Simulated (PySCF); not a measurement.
PySCF input for B(AsH2)(OH)(OMe) (CH₆AsBO₂), SMILES COB(O)[AsH2], PBE0/pcSseg-1. Geometry: r2SCAN-D4/def2-SVP. This is a generated structure with no PubChem entry under its InChIKey; it may be hypothetical. The values are those of a single conformer.

```python
import numpy as np
from pyscf import gto, scf, dft
from pyscf.prop.nmr import rks as nmr

mol = gto.M(
    atom='''
    B    -0.21064414    0.40258792   -0.47031559
    As    0.37795334   -0.46609977    1.30299029
    H    -0.54720850   -1.65911930    1.13178544
    H    -0.63467549    0.29506273    2.15379990
    O    -0.59592779    1.70602714   -0.60029531
    H    -0.65884991    2.17359099    0.23995096
    O    -0.10821283   -0.36966454   -1.57650042
    C    -0.41208481    0.16317621   -2.85846528
    H    -0.24559467   -0.63037211   -3.59986217
    H    -1.46155116    0.49548631   -2.91215463
    H     0.23427418    1.02374642   -3.09546384
    ''',
    basis='pcSseg-1',
    charge=0,
    spin=0,
    max_memory=1600,
    verbose=3,
)
mf = dft.RKS(mol, xc='pbe0')
mf.grids.level = 3
mf.conv_tol = 1e-10
mf.max_cycle = 100
mf.kernel()
n = nmr.NMR(mf)
n.verbose = 2
n.max_cycle_cphf = 60
sigma = n.kernel()
print('atom   isotropic/ppm   span/ppm')
for i, s in enumerate(sigma):
    w = np.linalg.eigvalsh((s + s.T) / 2)
    print(f'{mol.atom_symbol(i):2s}{i + 1:3d} {w.mean():14.3f} {w[2] - w[0]:11.3f}')
```

Output:

```
converged SCF energy = -2452.20714348941
atom   isotropic/ppm   span/ppm
B   1         65.477      39.003
As  2       1910.821     278.819
H   3         28.999      18.760
H   4         29.725      18.695
O   5        167.494     221.316
H   6         26.954      12.727
O   7        211.295     242.007
C   8        131.367      76.984
H   9         27.657      10.084
H  10         27.463      10.059
H  11         27.494      10.081
```

The calculation finished and met its thresholds.

Cost: around 29 core-seconds (rough).
